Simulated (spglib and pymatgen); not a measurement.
Data:

```yaml
crystal:
  lattice:
    - [-2.09259, 2.09259, 6.98597]
    - [2.09259, -2.09259, 6.98597]
    - [2.09259, 2.09259, -6.98597]
  atoms:
    - { symbol: La, position: [0.50183, 0.50183, 0.00000] }
    - { symbol: La, position: [0.25183, 0.75183, 0.50000] }
    - { symbol: Si, position: [0.08181, 0.08181, 0.00000] }
    - { symbol: Si, position: [0.83181, 0.33181, 0.50000] }
    - { symbol: Ni, position: [0.66264, 0.16264, 0.50000] }
    - { symbol: Ni, position: [0.91264, 0.91264, 0.00000] }
```

Task: What is the symmetry of this crystal? Give space group, standard cell and sites.

Result: Tetragonal, point group 4mm, Pearson symbol tI12; the primitive cell holds 6 atoms. Sites, in one of the equivalent choices of origin:

Space group I4₁md (No. 109); a = b = 4.1852 Å, c = 13.9719 Å, α = β = γ = 90.00°

```json
[
 {"atom": "La", "site": "4a", "symmetry": "2mm.", "x": "0.0000", "y": "0.0000", "z": "0.2518"},
 {"atom": "Si", "site": "4a", "symmetry": "2mm.", "x": "0.0000", "y": "0.0000", "z": "0.8318"},
 {"atom": "Ni", "site": "4a", "symmetry": "2mm.", "x": "0.0000", "y": "0.0000", "z": "0.6626"}
]
```

Coordinates from mp-7030 of the Materials Project (computed, not measured). By spglib and pymatgen, symprec 0.01 Å.
